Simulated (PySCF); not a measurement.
Gas-phase reaction: 2 SbBr3 → Sb2 + 3 Br2

Method: PySCF energies plus ideal-gas RRHO corrections (1 bar). † marks an energy on the PBE0/def2-TZVP geometry and frequencies. CCSD(T) freezes the core. All species are closed-shell singlets. Sb: scalar-relativistic def2 core potential, no spin-orbit coupling. Br: all electrons, no relativistic terms. CCSD(T) isn't extrapolated to the basis-set limit.

BLYP/def2-TZVP† gives ΔH°(298 K) = 671 kJ.

### Question
What do CCSD(T)/def2-TZVPP†, HF/def2-TZVP†, ωB97M-V/def2-TZVP† give?

### Answer
CCSD(T)/def2-TZVPP†: 691 kJ; HF/def2-TZVP†: 743 kJ; ωB97M-V/def2-TZVP†: 758 kJ. For scale, ΔH°(298 K) is 671 kJ at this level, 758 kJ at ωB97M-V/def2-TZVP†, and runs from 652 to 795 kJ over the 17 levels computed.
